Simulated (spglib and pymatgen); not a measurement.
Space group Cmcm (No. 63); a = 5.7328 Å, b = 10.4971 Å, c = 4.7414 Å, α = 90.00°, β = 90.00°, γ = 90.00°

| atom | site | symmetry | x | y | z |
|---|---|---|---|---|---|
| Ti | 4c | m2m | 0.0000 | 0.1791 | 0.2500 |
| Ti | 8g | ..m | 0.2588 | 0.4268 | 0.2500 |
| Sn | 4c | m2m | 0.0000 | 0.6673 | 0.2500 |

The cell is strained by -2 % along [010]; perpendicular directions and fractional coordinates are kept.

Q: Give the symmetry of the changed crystal and its independent sites.

A: Orthorhombic, point group mmm (order 8, from 8), Pearson symbol oS16. Sites in one of the equivalent settings:

Space group Cmcm (No. 63); a = 5.733 Å, b = 10.287 Å, c = 4.741 Å, α = 90.00°, β = 90.00°, γ = 90.00°

```json
[
 {"atom": "Ti", "site": "4c", "symmetry": "m2m", "x": "0.0000", "y": "0.1791", "z": "0.2500"},
 {"atom": "Ti", "site": "8g", "symmetry": "..m", "x": "0.2588", "y": "0.4268", "z": "0.2500"},
 {"atom": "Sn", "site": "4c", "symmetry": "m2m", "x": "0.0000", "y": "0.6673", "z": "0.2500"}
]
```

The structure is the DFT-relaxed one (GGA, GGA+U or r2SCAN) of Materials Project entry mp-1079460. Worked out with spglib and pymatgen to 0.01 Å.
